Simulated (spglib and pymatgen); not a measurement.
Fe$_{2}$TeO$_{6}$ in P4₂/mnm

```cif
data_Fe4O12Te2
_chemical_formula_sum 'Fe4 Te2 O12'
_space_group_name_H-M_alt 'P42/mnm'
_space_group_IT_number 136
_space_group_name_Hall '-P 4n 2n'
_cell_length_a 4.41477
_cell_length_b 4.41477
_cell_length_c 8.94739
_cell_angle_alpha 90.000
_cell_angle_beta 90.000
_cell_angle_gamma 90.000
loop_
_atom_site_label
_atom_site_type_symbol
_atom_site_symmetry_multiplicity
_atom_site_Wyckoff_symbol
_atom_site_fract_x
_atom_site_fract_y
_atom_site_fract_z
_atom_site_occupancy
Fe1 Fe 4 e 0.00000 0.00000 0.16727 1
Te1 Te 2 b 0.00000 0.00000 0.50000 1
O1 O 8 j 0.19678 0.19678 0.33164 1
O2 O 4 f 0.19067 0.19067 0.00000 1
```

How many optical modes are there at Γ, of which symmetry, and which show in IR and Raman spectra?

Point group 4/mmm, 18 atoms in the primitive cell, 54 modes. Γ = 4A1g + 2A2g + 2B1g + 4B2g + 6Eg + A1u + 5A2u + 5B1u + B2u + 9Eu. Acoustic: A2u + Eu. IR active: 4A2u + 8Eu. Raman active: 4A1g + 2B1g + 4B2g + 6Eg. Silent: 2A2g + A1u + 5B1u + B2u. (Labels as in phonopy's character tables, standard setting.)

The structure is the DFT-relaxed one (GGA, GGA+U or r2SCAN) of Materials Project entry mp-21437. Analysis: spglib and pymatgen, 0.01 Å.
